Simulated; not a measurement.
Habitual settings against a tight run: K₄HgAs₂ (P1, 7 atoms in the cell)

Self-consistent single point.

```yaml
crystal:
  lattice:
    - [2.88158, 1.66368, 9.28816]
    - [-2.88158, 1.66368, 9.28816]
    - [0.00000, -3.32736, 9.28816]
  atoms:
    - { symbol: K, position: [0.20067, 0.20455, 0.22236] }
    - { symbol: K, position: [0.79463, 0.79762, 0.78489] }
    - { symbol: K, position: [0.39146, 0.40207, 0.37364] }
    - { symbol: K, position: [0.61916, 0.60320, 0.61369] }
    - { symbol: Hg, position: [0.00167, 0.99553, 0.99824] }
    - { symbol: As, position: [0.90878, 0.91337, 0.90423] }
    - { symbol: As, position: [0.08362, 0.08367, 0.10294] }
```

Method: PBEsol, harder PAW files (source: dft) made with PBE (plane waves).

Base settings: basis.ecutwfc = 690 eV; kpoints.mp_grid.grid = 3 3 3; hamiltonian.xc = pbesol; hamiltonian.pseudopotentials = {kind: paw, source: dft}; scf.occupations.method = gaussian; scf.occupations.width = 0.05 eV.

Tight run (finer mesh or higher cutoff; not a proven limit): basis.ecutwfc: 690 eV → 965 eV; kpoints.mp_grid.grid: 3 3 3 → 5 5 5; scf.convergence.dr2_threshold: default (1e-07 eV) → 1e-09 eV. It gave top of the valence band (on the code's own zero) 4.30 eV; gap on the k-point mesh 0.70 eV; pressure -0.63 GPa; largest force (vector length) 0.560 eV/Å.

Quick runs, as changes from the base:
- A: the base itself
- B: basis.ecutwfc: 690 eV → 345 eV; kpoints.mp_grid.grid: 3 3 3 → 2 2 2
- C: kpoints.mp_grid.grid: 3 3 3 → 4 4 4

Dashes: time of B, under 30 s.

Gaps are read on each run's own mesh, which may miss the band edges.

The count of work is k-points × plane waves × bands × iterations; it is no time. Core times come from one kind of shared machine and are given to one figure; runs under 30 s give none.

Pressures in the table are the program's without its Pulay estimate, at a fixed set of plane waves; the tight run's value above holds the estimate.

The starting cell comes from a database of computed structures (which also holds hypothetical and non-ambient phases and stackings), without a prior relaxation at this level. Its atoms were displaced at random from the sites of space group no. 166. Spin-orbit coupling is off.

```
run  energy less tight (meV/atom)  pressure less tight (GPa)  largest miss in a force vector (eV/Å)  gap on the mesh less tight (eV)  count of work / tight  core time / tight (rough)
---  ----------------------------  -------------------------  -------------------------------------  -------------------------------  ---------------------  -------------------------
A                             2.4                      -0.01                                  0.003                            0.009                   0.12                        0.1
B                           944.7                     -20.39                                  0.044                           -0.039                  0.023                          –
C                             0.5                       0.00                                  0.000                           -0.008                   0.30                        0.3
```

Among the runs at the tight run's level, the energy misses run from 0.5 to 944.7 meV/atom.

Left out of this page: 3 runs of the series outside the window shown, repeating another row's setting, or not comparable.

Keys are those of the program.
